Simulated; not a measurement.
# Cs3SeBr (built on the sites of a database entry of K3BrO): from the cell to its phonons, part 2 of 2

Aim: the vibrations of Cs3SeBr (built on the sites of a database entry of K3BrO), their spectra, and whether the structure is stable.

DFT PBE, scalar-relativistic, plane waves, norm-conserving pseudopotentials.

So far. Step 4 (Tight relaxation): The forces vanish by symmetry and the pressure is 0.000 GPa, within the tolerances set. The cell now holds 65.04 Å³/atom. Step 5 (Linear response at the zone centre): Before it was imposed, the acoustic sum rule was missed by 1.5e-4 eV/Å² and the charge sum rule by 0.0057 e. Small misses are needed for a sound result but don't prove that mesh and cutoff are converged. The relaxed cell has a = 6.877 Å (conventional setting).

The structure was built from a prototype and need not be the compound's stable phase.

### 6. The dispersion (continued)

Tetrahedra on a 10×10×10 mesh, mean over bins of 2 cm-1. Interpolated from a 2×2×2 q mesh. Table of phonon density of states by wavenumber; read off at these points:

| wavenumber (cm⁻¹) | phonon density of states (1/cm⁻¹/cell) |
| --- | --- |
| -37.0 | 0.117 |
| -35.0 | 0.621 |
| -31.0 | 0.0961 |
| -27.0 | 0.274 |
| -25.0 | 0.221 |
| -21.0 | 0.248 |
| -19.0 | 0.318 |
| -15.0 | 0.0278 |
| -9.0 | 0.0152 |
| -3.0 | 0.0150 |
| 3.0 | 0.0164 |
| 9.0 | 0.0586 |
| 13.0 | 0.039 |
| 19.0 | 0.0575 |
| 25.0 | 0.125 |
| 31.0 | 0.207 |
| 37.0 | 0.167 |
| 43.0 | 0.0625 |
| 47.0 | 0.0457 |
| 53.0 | 0.0570 |
| 59.0 | 0.0471 |
| 65.0 | 0.0756 |
| 71.0 | 0.0220 |
| 77.0 | 0.0298 |
| 81.0 | 0.0771 |
| 87.0 | 0.0296 |
| 93.0 | 7.1e-4 |
| 99.0 | 0 |
| 105.0 | 0.536 |
| 111.0 | 0.0867 |
| 115.0 | 0.0798 |
| 121.0 | 0.0389 |
| 127.0 | 0.00755 |

The partial phonon density of states has structure finer than the step of the table below, so its rows give means over 5 cm⁻¹, whole bins alone (the curve runs from -47.5 to 141 cm⁻¹). Peaks (cm⁻¹: height): Br -34.5: 0.207, 30.7: 0.0509; Cs -34.5: 0.137, -20.3: 0.232, 31.9: 0.142, 55.5: 0.0673, 67.4: 0.0659, 82.8: 0.0579, 105.3: 0.0925; Se 42.5: 0.0369, 106.5: 0.268.

Phonopy on the run's constants, 9x9x9 mesh, Gaussian sigma 2.0 cm-1. Interpolated from a 2×2×2 q mesh. Partial phonon density of states against wavenumber; means over each step; values in 1/cm⁻¹/cell:

| wavenumber (cm⁻¹) | Br | Cs | Se |
| --- | --- | --- | --- |
| -45 | 1.5e-4 | 9.3e-5 | 9.0e-7 |
| -40 | 0.0322 | 0.0213 | 2.9e-4 |
| -35 | 0.173 | 0.115 | 0.00117 |
| -30 | 0.0858 | 0.119 | 3.4e-4 |
| -25 | 0.0282 | 0.200 | 1.1e-4 |
| -20 | 0.0136 | 0.210 | 2.9e-4 |
| -15 | 0.00788 | 0.0674 | 1.5e-4 |
| -10 | 0.00454 | 0.0122 | 3.8e-5 |
| -5 | 0.00828 | 0.0165 | 9.6e-5 |
| 0 | 0.00217 | 0.00388 | 2.5e-4 |
| 5 | 0.00606 | 0.0118 | 0.00120 |
| 10 | 0.0161 | 0.0296 | 0.00211 |
| 15 | 0.0163 | 0.0278 | 0.00205 |
| 20 | 0.0318 | 0.0378 | 0.00284 |
| 25 | 0.0447 | 0.0830 | 0.00400 |
| 30 | 0.0494 | 0.133 | 0.00779 |
| 35 | 0.0393 | 0.114 | 0.0184 |
| 40 | 0.0217 | 0.0773 | 0.0281 |
| 45 | 0.00634 | 0.0381 | 0.0204 |
| 50 | 5.3e-4 | 0.00974 | 0.00421 |
| 55 | 0.00304 | 0.0541 | 0.0226 |
| 60 | 0.00161 | 0.0314 | 0.0127 |
| 65 | 9.3e-4 | 0.0502 | 0.00627 |
| 70 | 8.8e-4 | 0.0535 | 0.00778 |
| 75 | 5.0e-4 | 0.0264 | 0.00846 |
| 80 | 4.0e-4 | 0.0379 | 0.00756 |
| 85 | 4.9e-4 | 0.0391 | 0.00720 |
| 90 | 4.0e-5 | 0.0129 | 0.00214 |
| 95 | 0 | 0.00109 | 2.1e-4 |
| 100 | 7.6e-5 | 0.00803 | 0.0219 |
| 105 | 8.4e-4 | 0.0731 | 0.207 |
| 110 | 9.0e-4 | 0.0381 | 0.111 |
| 115 | 8.9e-4 | 0.0225 | 0.0482 |
| 120 | 7.1e-4 | 0.0148 | 0.0285 |
| 125 | 3.8e-4 | 0.00746 | 0.0130 |
| 130 | 5.8e-5 | 0.00111 | 0.00185 |
| 135 | 0 | 6.0e-6 | 9.6e-6 |

Symmetry leaves 4 wavevectors to solve. The lowest mode among them, the acoustic zeros apart, lies at Γ and is imaginary, 37.5i cm⁻¹, so the energy falls along it.

### 7. Another isotope, element Br, natural mass 79.904 amu

An isotope changes the mass and not the force constants, so no new electronic calculation is needed; the shifts show which modes move this element.

The same force constants with the mass of Br changed from 79.904 to 80.916 u (phonopy, no LO-TO term). Both lists are sorted by frequency; levels can cross, so a row need not hold one and the same mode. Modes under 3 cm⁻¹ are left out. Isotope shifts, by row, the first 40 of 57 rows:

| q | rank | natural mass (cm⁻¹) | changed mass (cm⁻¹) |
| --- | --- | --- | --- |
| 0 0 0 | 1 | -37.5 | -37.35 |
| 0 0 0 | 2 | -37.5 | -37.35 |
| 0 0 0 | 3 | -37.5 | -37.35 |
| 0 0 0 | 4 | -20.96 | -20.96 |
| 0 0 0 | 5 | -20.96 | -20.96 |
| 0 0 0 | 6 | -20.96 | -20.96 |
| 0 0 0 | 10 | 39.6 | 39.55 |
| 0 0 0 | 11 | 39.6 | 39.55 |
| 0 0 0 | 12 | 39.6 | 39.55 |
| 0 0 0 | 13 | 106 | 106 |
| 0 0 0 | 14 | 106 | 106 |
| 0 0 0 | 15 | 106 | 106 |
| 0 0 -0.5 | 1 | -33.42 | -33.28 |
| 0 0 -0.5 | 2 | -33.42 | -33.28 |
| 0 0 -0.5 | 3 | -18.73 | -18.73 |
| 0 0 -0.5 | 4 | -18.73 | -18.73 |
| 0 0 -0.5 | 5 | -17.52 | -17.52 |
| 0 0 -0.5 | 6 | 16.31 | 16.27 |
| 0 0 -0.5 | 7 | 16.31 | 16.27 |
| 0 0 -0.5 | 8 | 24.12 | 23.98 |
| 0 0 -0.5 | 9 | 27.32 | 27.32 |
| 0 0 -0.5 | 10 | 33.31 | 33.31 |
| 0 0 -0.5 | 11 | 33.31 | 33.31 |
| 0 0 -0.5 | 12 | 87.74 | 87.71 |
| 0 0 -0.5 | 13 | 106.5 | 106.5 |
| 0 0 -0.5 | 14 | 106.5 | 106.5 |
| 0 0 -0.5 | 15 | 109.6 | 109.6 |
| 0 -0.5 -0.5 | 1 | -35.76 | -35.64 |
| 0 -0.5 -0.5 | 2 | -35.76 | -35.64 |
| 0 -0.5 -0.5 | 3 | -28.68 | -28.68 |
| 0 -0.5 -0.5 | 4 | -24.89 | -24.74 |
| 0 -0.5 -0.5 | 5 | -15.24 | -15.24 |
| 0 -0.5 -0.5 | 6 | -15.24 | -15.24 |
| 0 -0.5 -0.5 | 7 | 31.3 | 31.21 |
| 0 -0.5 -0.5 | 8 | 31.3 | 31.21 |
| 0 -0.5 -0.5 | 9 | 33.14 | 33.14 |
| 0 -0.5 -0.5 | 10 | 33.46 | 33.46 |
| 0 -0.5 -0.5 | 11 | 69.89 | 69.89 |
| 0 -0.5 -0.5 | 12 | 91.46 | 91.46 |
| 0 -0.5 -0.5 | 13 | 107 | 107 |

A mode of this element alone would shift by -0.63 %. The highest zone-centre frequency without the field goes from 106.0 to 106.0 cm⁻¹ (+0.0 %).

### 8. Another isotope, element Se, natural mass 78.971 amu

The same for Se, from 78.97 to 81.92 u.

A mode of this element alone would shift by -1.81 %. The highest zone-centre frequency without the field goes from 106.0 to 104.9 cm⁻¹ (-1.0 %).

### 9. Summary of results

```
space group after relaxation (within 0.01 Å)            : Pm-3m
volume per atom                                         : 65.0 Å³
gap on the k-mesh                                       : 1.15 eV
highest optical mode at the zone centre (no LO-TO term) : 106 cm⁻¹
top of the zone-centre spectrum with the field          : 128 cm⁻¹
lowest optical zone-centre mode                         : -37.5 cm⁻¹
mean high-frequency dielectric constant                 : 2.71
largest Born charge (third of the trace)                : -2.31 e
lowest mode on the q mesh (acoustic modes at Γ apart)   : -37.5 cm⁻¹
highest frequency on the path or at a solved wavevector : 128 cm⁻¹
imaginary modes on the 2×2×2 q mesh                     : yes
```

Modes are clearly imaginary (beyond 10i cm⁻¹) at 4 of the 4 irreducible wavevectors, most at Γ (37.5i cm⁻¹), so this structure is not a minimum of the energy. Without the field, the optical modes at Γ span -38 to 106 cm⁻¹ (negative means imaginary). With the macroscopic field of the longitudinal modes the top of the zone-centre spectrum lies at 128 cm⁻¹, against 106 cm⁻¹ without it. Among the real modes, the strongest infrared line is at 106 cm⁻¹. Spin-orbit coupling is left out, which can matter for the heavy elements here. The starting cell was built on a prototype and not taken from a measurement, so the phase need not exist. These are harmonic frequencies at zero temperature: anharmonic shifts, linewidths and thermal expansion are left out.

Wall times in the study that this comes from, which may hold more runs than are used here (PBE, Cs3SeBr, cutoff 1170.1 eV), all on 8 threads of Arm Neoverse V2, shared host:

| run | atoms | k-mesh | q-mesh | runs | wall time |
| --- | --- | --- | --- | --- | --- |
| SCF | 5 | 4×4×4 | – | 25 | 2.4 to 13 s each |
| cell relaxation | 5 | 6×6×6 | – | 2 | 48 to 75 s each |
| cell relaxation | 5 | 4×4×4 | – | 7 | 9.1 s to 2 min each |
| DFPT phonons | 5 | 4×4×4 | – | 2 | 2.4 to 5.1 min each |
| DFPT phonons | 5 | 4×4×4 | 2×2×2 | 1 | 6.5 min |
| DFPT phonons | 5 | 6×6×6 | – | 1 | 17 min |
| SCF | 10 | 4×4×4 | – | 17 | 9.6 to 17 s each |
| cell relaxation | 10 | 4×4×4 | – | 1 | 2.6 min |

[Logs are printed without paths, hosts, clocks, repeated set-up lines and the standing remarks that a program may print on its own settings, such as how far it seeks lower states.]

[Hosts, paths, dates, database ids (printed as entryN), source tags and the programs' standing remarks are cut or masked in the printed files.]
